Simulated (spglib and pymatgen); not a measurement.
# Sc2Al structure problem

```yaml
crystal:
  lattice:
    - [4.89261, 0.00000, 0.00000]
    - [-2.44631, 4.23712, 0.00000]
    - [0.00000, 0.00000, 6.16142]
  atoms:
    - { symbol: Sc, position: [0.00000, 0.00000, 0.00000] }
    - { symbol: Sc, position: [0.00000, 0.00000, 0.50000] }
    - { symbol: Sc, position: [0.33333, 0.66667, 0.75000] }
    - { symbol: Sc, position: [0.66667, 0.33333, 0.25000] }
    - { symbol: Al, position: [0.33333, 0.66667, 0.25000] }
    - { symbol: Al, position: [0.66667, 0.33333, 0.75000] }
```

Q: Give it as an XYZ file.

A: 
```xyz
6
Lattice="4.8926 0.0000 0.0000 -2.4463 4.2371 0.0000 0.0000 0.0000 6.1614" Properties=species:S:1:pos:R:3 pbc="T T T"
Sc     0.0000     0.0000     0.0000
Sc     0.0000     0.0000     3.0807
Sc     0.0000     2.8247     4.6211
Sc     2.4463     1.4124     1.5404
Al     0.0000     2.8247     1.5404
Al     2.4463     1.4124     4.6211
```

Coordinates from mp-11220 of the Materials Project (computed, not measured). By spglib and pymatgen, symprec 0.01 Å.
